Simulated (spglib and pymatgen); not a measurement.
Hf9Re4Si in P6₃/mmc

Space group P6₃/mmc (No. 194); a = 8.535 Å, b = 8.535 Å, c = 8.627 Å, α = 90.00°, β = 90.00°, γ = 120.00°

```
atom  site  symmetry       x       y       z
----  ----  --------  ------  ------  ------
Hf     12k       .m.  0.1944  0.3888  0.0485
Hf      6h       mm2  0.5404  0.0808  0.2500
Si      2c      -6m2  0.3333  0.6667  0.2500
Re      6h       mm2  0.2194  0.1097  0.2500
Re      2a      -3m.  0.0000  0.0000  0.0000
```

In the conventional cell, repeated periodically, the Re atom at (0.2194, 0.1097, 0.2500) of the first cell is removed; no atom relaxes.

Problem. What space group results, and how do the sites split?

Solution. Orthorhombic, point group mm2 (order 4, from 24), Pearson symbol oS54. Geometry alone; nothing is said of energy. Sites in one of the equivalent settings:

Space group Amm2 (No. 38); a = 8.627 Å, b = 8.535 Å, c = 14.783 Å, α = β = γ = 90.00°

```tsv
atom	site	symmetry	x	y	z
Hf	8f	1	0.2015	0.2084	0.4028
Hf	8f	1	0.2985	0.2916	0.0972
Hf	4c	.m.	0.2015	0.0000	0.1944
Hf	4c	.m.	0.2985	0.0000	0.8056
Hf	4d	m..	0.0000	0.3106	0.2298
Hf	4e	m..	0.5000	0.1894	0.2702
Hf	2a	mm2	0.0000	0.0000	0.5404
Hf	2b	mm2	0.5000	0.5000	0.9596
Si	2a	mm2	0.0000	0.0000	0.3333
Si	2b	mm2	0.5000	0.5000	0.1667
Re	4d	m..	0.0000	0.1646	0.0549
Re	4e	m..	0.5000	0.3354	0.4451
Re	2a	mm2	0.0000	0.0000	0.8903
Re	4c	.m.	0.2500	0.0000	0.0000
```

The structure is the DFT-relaxed one (GGA, GGA+U or r2SCAN) of Materials Project entry mp-1193862. (spglib and pymatgen; tolerance 0.01 Å.)
